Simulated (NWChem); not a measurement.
Species: CH₅NSi₂; SMILES [SiH2]1[SiH2]C=N1

Results from NWChem. Each level has its own optimisation; frequencies are unscaled. One conformer.

```json
[
 {"level": "Hartree-Fock/STO-3G", "r C–N (Å)": "1.288", "r C–Si (Å)": "1.874", "r C–H (Å)": "1.092", "r N–Si (Å)": "1.832", "highest harmonic frequency (cm⁻¹)": "3604", "lowest (cm⁻¹)": "290", "zero-point energy (kcal/mol)": "42.8", "dipole (D)": "2.74"},
 {"level": "Hartree-Fock/3-21G", "r C–N (Å)": "1.280", "r C–Si (Å)": "1.960", "r C–H (Å)": "1.077", "r N–Si (Å)": "1.837", "highest harmonic frequency (cm⁻¹)": "3279", "lowest (cm⁻¹)": "231", "zero-point energy (kcal/mol)": "35.8", "dipole (D)": "2.32"},
 {"level": "PBE0/def2-SVP", "r C–N (Å)": "1.286", "r C–Si (Å)": "1.929", "r C–H (Å)": "1.109", "r N–Si (Å)": "1.807", "highest harmonic frequency (cm⁻¹)": "3045", "lowest (cm⁻¹)": "155", "zero-point energy (kcal/mol)": "34.0", "dipole (D)": "1.77"}
]
```
